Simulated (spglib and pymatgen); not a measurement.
Given:

```yaml
crystal:
  lattice:
    - [-1.89174, 1.89174, 10.33390]
    - [1.89174, -1.89174, 10.33390]
    - [1.89174, 1.89174, -10.33390]
  atoms:
    - { symbol: Sr, position: [0.50000, 0.50000, 0.00000] }
    - { symbol: La, position: [0.68046, 0.68046, 0.00000] }
    - { symbol: La, position: [0.31954, 0.31954, 0.00000] }
    - { symbol: Al, position: [0.91011, 0.91011, 0.00000] }
    - { symbol: Al, position: [0.08989, 0.08989, 0.00000] }
    - { symbol: O, position: [0.90034, 0.40034, 0.50000] }
    - { symbol: O, position: [0.09966, 0.59966, 0.50000] }
    - { symbol: O, position: [0.40034, 0.90034, 0.50000] }
    - { symbol: O, position: [0.59966, 0.09966, 0.50000] }
    - { symbol: O, position: [0.79850, 0.79850, 0.00000] }
    - { symbol: O, position: [0.20150, 0.20150, 0.00000] }
    - { symbol: O, position: [0.00000, 0.00000, 0.00000] }
```

Reduce this cell to its standard setting and name the space group.

Tetragonal, point group 4/mmm, Pearson symbol tI24; the primitive cell holds 12 atoms. Sites, in one of the equivalent choices of origin:

Space group I4/mmm (No. 139); a = b = 3.7835 Å, c = 20.6678 Å, α = β = γ = 90.00°

| atom | site | symmetry | x | y | z |
|---|---|---|---|---|---|
| Sr | 2b | 4/mmm | 0.0000 | 0.0000 | 0.5000 |
| La | 4e | 4mm | 0.0000 | 0.0000 | 0.3195 |
| Al | 4e | 4mm | 0.0000 | 0.0000 | 0.0899 |
| O | 8g | 2mm. | 0.0000 | 0.5000 | 0.0997 |
| O | 4e | 4mm | 0.0000 | 0.0000 | 0.2015 |
| O | 2a | 4/mmm | 0.0000 | 0.0000 | 0.0000 |

Structure: Materials Project mp-1218238, relaxed with DFT. Worked out with spglib and pymatgen to 0.01 Å.
